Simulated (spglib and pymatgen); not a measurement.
**Ce5AgPb3 in P6₃/mcm**

Space group P6₃/mcm (No. 193); a = b = 9.7569 Å, c = 6.6626 Å, α = β = 90.00°, γ = 120.00°

```json
[
 {"atom": "Ce", "site": "4d", "symmetry": "3.2", "x": "0.3333", "y": "0.6667", "z": "0.0000"},
 {"atom": "Ce", "site": "6g", "symmetry": "m2m", "x": "0.2805", "y": "0.2805", "z": "0.7500"},
 {"atom": "Ag", "site": "2b", "symmetry": "-3.m", "x": "0.0000", "y": "0.0000", "z": "0.0000"},
 {"atom": "Pb", "site": "6g", "symmetry": "m2m", "x": "0.3716", "y": "0.3716", "z": "0.2500"}
]
```

How many optical modes are there at Γ, of which symmetry, and which show in IR and Raman spectra?

Point group 6/mmm, 18 atoms in the primitive cell, 54 modes. Γ = 2A1g + 3A2g + B1g + 2B2g + 3E1g + 5E2g + 4A2u + 4B1u + 2B2u + 6E1u + 4E2u. Acoustic: A2u + E1u. IR active: 3A2u + 5E1u. Raman active: 2A1g + 3E1g + 5E2g. Silent: 3A2g + B1g + 2B2g + 4B1u + 2B2u + 4E2u. (Labels as in phonopy's character tables, standard setting.)

The structure is the DFT-relaxed one (GGA, GGA+U or r2SCAN) of Materials Project entry mp-1106401. Worked out with spglib and pymatgen to 0.01 Å.
